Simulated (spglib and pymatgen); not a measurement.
## Li(Mo₃Se₄)₂: a form to analyse

Li(Mo₃Se₄)₂: trigonal, a = 9.7184 Å, b = 9.7184 Å, c = 11.4821 Å, α = 90.00°, β = 90.00°, γ = 120.00°.

Problem. Compute d for (2 -1 3) and (3 1 -2) and their interplanar angle.

Solution. d(2 -1 3) = 3.007 Å, d(3 1 -2) = 2.162 Å, angle between normals 83.3°; both lie in the zone [-1 13 5].

Problem. Give the spacings of the planes (2 -2 3) and (3 3 -2) and the angle between them.

Solution. d(2 -2 3) = 2.831 Å, d(3 3 -2) = 1.559 Å, angle between normals 101.6°; both lie in the zone [-5 13 12].

Problem. Compute d for (-1 1 1) and (3 2 -1) and their interplanar angle.

Solution. d(-1 1 1) = 6.788 Å, d(3 2 -1) = 1.904 Å, angle between normals 100.9°; both lie in the zone [-3 2 -5].

The structure is the DFT-relaxed one (GGA, GGA+U or r2SCAN) of Materials Project entry mp-1104651. Analysis: spglib and pymatgen, 0.01 Å.
